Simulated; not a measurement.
DFT, PBE, plane waves, the program's default PAW files: NbAs, atoms displaced (from the phase in space group 109, mp-2059), 4 atoms. Basis and mesh were picked for this test and aren't claimed converged.

```yaml
cell: 6.39, 6.39, 6.39 Å; 148.5, 148.5, 45.1°
distance_to_the_nearest_atom: 2.50 to 2.62 Å
task: single point
k mesh: 6×6×8
hamiltonian.xc: pbe
kind_of_files: paw
scf.occupations.method: fermi_dirac
scf.occupations.width: 0.05 eV
output.forces: true
binding of workers (--pin): off
k-point pools (--kpoint-pools): 1
memory maximum (--max-ram): 8GiB
accuracy: medium (default)
basis.precision: auto (default)
basis.xc_grid: 2 (default)
scf.eigensolver.kind: auto (default)
scf.mixing.algorithm: auto (default)
scf.mixing.preconditioner: auto (default)
scf.convergence.dr2_threshold: 1e-07 (default)
scf.lower_state_search: light (default)
k-points after symmetry: 148
bands_at_the_start: 32
electrons: 56
plane waves at Γ: 1395
cutoff (eV): 420
FFT grid: 24×24×45
symmetry_operations: 1
```

One run each. The counts of a restarted run leave out the earlier run.

All on 4 threads. Base settings, kept where nothing else is said: earlier_run = none (default) (scf.initial_density.chi_scale, scf.initial_density.normalization, checkpoint.read, checkpoint.density_extrapolation, kpoints.initial_grid not set). The settings tried:
- checkpoint.read = first.ck, earlier_run = first_atom_moved_ang=0 orbitals_saved=false hamiltonian.xc=lda
- checkpoint.read = first.ck, earlier_run = first_atom_moved_ang=0.03 orbitals_saved=false
- checkpoint.read = first.ck, earlier_run = first_atom_moved_ang=0.03 orbitals_saved=true, checkpoint.density_extrapolation = none
- scf.initial_density.chi_scale = 0.1
- the base settings
- checkpoint.read = first.ck, earlier_run = first_atom_moved_ang=0 orbitals_saved=false kpoints.mp_grid.grid=3×3×4
- checkpoint.read = first.ck, earlier_run = first_atom_moved_ang=0.3 orbitals_saved=false
- checkpoint.read = first.ck, earlier_run = first_atom_moved_ang=0.1 orbitals_saved=false, checkpoint.density_extrapolation = none
- checkpoint.read = first.ck, earlier_run = first_atom_moved_ang=0.1 orbitals_saved=false
- scf.initial_density.chi_scale = 0, scf.initial_density.normalization = cell
- checkpoint.read = first.ck, earlier_run = first_atom_moved_ang=0 orbitals_saved=false scf.convergence.dr2_threshold=0.001
- checkpoint.read = first.ck, earlier_run = first_atom_moved_ang=0 orbitals_saved=true scf.convergence.dr2_threshold=0.001
- checkpoint.read = first.ck, earlier_run = first_atom_moved_ang=0.1 orbitals_saved=false, checkpoint.density_extrapolation = follow_atoms
- kpoints.initial_grid = auto

### Question
Which settings need the fewest SCF iterations (all cycles of the run, searches included), which the most, and do any fail to converge?

### Answer
Fewest SCF iterations (all cycles of the run, searches included), with those close behind: checkpoint.read = first.ck, earlier_run = first_atom_moved_ang=0 orbitals_saved=true scf.convergence.dr2_threshold=0.001 (3); checkpoint.read = first.ck, earlier_run = first_atom_moved_ang=0 orbitals_saved=false scf.convergence.dr2_threshold=0.001 (4); checkpoint.read = first.ck, earlier_run = first_atom_moved_ang=0.03 orbitals_saved=false (6); checkpoint.read = first.ck, earlier_run = first_atom_moved_ang=0 orbitals_saved=false kpoints.mp_grid.grid=3×3×4 (6). Most among those that reach the base run's result: kpoints.initial_grid = auto (13); checkpoint.read = first.ck, earlier_run = first_atom_moved_ang=0.1 orbitals_saved=false, checkpoint.density_extrapolation = none (11); checkpoint.read = first.ck, earlier_run = first_atom_moved_ang=0.03 orbitals_saved=true, checkpoint.density_extrapolation = none (10); scf.initial_density.chi_scale = 0, scf.initial_density.normalization = cell (10). All converged.

```csv
setting,"SCF iterations (all cycles of the run, searches included)",applications of H to a band,end
"checkpoint.read = first.ck, earlier_run = first_atom_moved_ang=0 orbitals_saved=true scf.convergence.dr2_threshold=0.001",3,43944,converged
"checkpoint.read = first.ck, earlier_run = first_atom_moved_ang=0 orbitals_saved=false scf.convergence.dr2_threshold=0.001",4,59557,converged
"checkpoint.read = first.ck, earlier_run = first_atom_moved_ang=0.03 orbitals_saved=false",6,72854,converged
"checkpoint.read = first.ck, earlier_run = first_atom_moved_ang=0 orbitals_saved=false kpoints.mp_grid.grid=3×3×4",6,73620,converged
the base settings,7,74555,converged
"checkpoint.read = first.ck, earlier_run = first_atom_moved_ang=0.1 orbitals_saved=false",7,74957,converged
"checkpoint.read = first.ck, earlier_run = first_atom_moved_ang=0.1 orbitals_saved=false, checkpoint.density_extrapolation = follow_atoms",7,74957,converged
"checkpoint.read = first.ck, earlier_run = first_atom_moved_ang=0 orbitals_saved=false hamiltonian.xc=lda",7,74727,converged
scf.initial_density.chi_scale = 0.1,8,84229,converged
"checkpoint.read = first.ck, earlier_run = first_atom_moved_ang=0.3 orbitals_saved=false",8,82401,converged
"scf.initial_density.chi_scale = 0, scf.initial_density.normalization = cell",10,111888,converged
"checkpoint.read = first.ck, earlier_run = first_atom_moved_ang=0.03 orbitals_saved=true, checkpoint.density_extrapolation = none",10,111430,converged
"checkpoint.read = first.ck, earlier_run = first_atom_moved_ang=0.1 orbitals_saved=false, checkpoint.density_extrapolation = none",11,140529,converged
kpoints.initial_grid = auto,13,81534,converged
```

Keys are those of the program.
